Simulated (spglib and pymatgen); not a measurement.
KCuF3: tetragonal, a = 5.7733 Å, b = 5.7733 Å, c = 3.9525 Å, α = 90.00°, β = 90.00°, γ = 90.00°.

Q: Give the spacings of the planes (-2 0 3) and (-1 2 3) and the angle between them.

A: d(-2 0 3) = 1.199 Å, d(-1 2 3) = 1.174 Å, angle between normals 26.5°; both lie in the zone [-6 3 -4].

Q: Compute d for (0 -1 1) and (-1 0 2) and their interplanar angle.

A: d(0 -1 1) = 3.261 Å, d(-1 0 2) = 1.870 Å, angle between normals 38.7°; both lie in the zone [-2 -1 -1].

Q: Give the spacings of the planes (-1 -2 3) and (3 -1 -1) and the angle between them.

A: d(-1 -2 3) = 1.174 Å, d(3 -1 -1) = 1.657 Å, angle between normals 115.6°; both lie in the zone [587].

Coordinates from mp-1080828 of the Materials Project (computed, not measured). Analysis: spglib and pymatgen, 0.01 Å.
